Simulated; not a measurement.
# Cost against accuracy: kpoints.mp_grid.grid for MoS₂ (P1, 3 atoms in the cell)

```
CELL_PARAMETERS angstrom
      1.59215     0.91923     6.48210
     -1.59215     0.91923     6.48210
      0.00000    -1.83846     6.48210
ATOMIC_POSITIONS crystal
  Mo 0.98925 0.00590 0.00312
  S  0.42363 0.40411 0.41088
  S  0.25313 0.25601 0.25202
```

Method of the run: PBE0 (plane waves, PAW).

Base settings: basis.ecutwfc = 420 eV; kpoints.mp_grid.grid = 5 5 5; hamiltonian.xc = pbe0; hamiltonian.pseudopotentials = {kind: paw}, with the files named one by one; scf.occupations.method = fixed.

Misses are taken against the tightest run, 6 6 6, which need not be fully converged itself. The energy is the free energy per atom.

Core times come from one kind of shared machine and are given to one figure; runs under 30 s give none.

The starting cell comes from a database of computed structures (which also holds hypothetical and non-ambient phases and stackings), without a prior relaxation at this level. Its atoms were displaced at random from the sites of space group no. 160. The program's pressure includes its estimate of the finite-basis (Pulay) stress.

```csv
kpoints.mp_grid.grid,energy less reference (meV/atom),pressure less reference (GPa),largest difference in the force on any atom (eV/Å),core time / reference (rough)
2 2 2,227.28,1.82,0.411,–
3 3 3,-8.28,-0.33,0.181,0.1
4 4 4,-19.29,-0.36,0.047,0.3
5 5 5,-0.16,0.01,0.001,0.5
6 6 6,0.00,0.00,0.000,1
```

Coarsest setting among those run that, with all tighter ones, holds the energy within 10 meV/atom of the reference: 5 5 5, off by 0.16 meV/atom; its saving against the reference is no more than about a factor of 2 in time. The coarser 3 3 3 also lies inside, but a setting between leaves the range again, so that is luck.

The step from 3 3 3 to 5 5 5: it takes the miss in the energy from 8.3 to 0.16 meV/atom, for roughly 5 times the time.

Keys are those of the program.
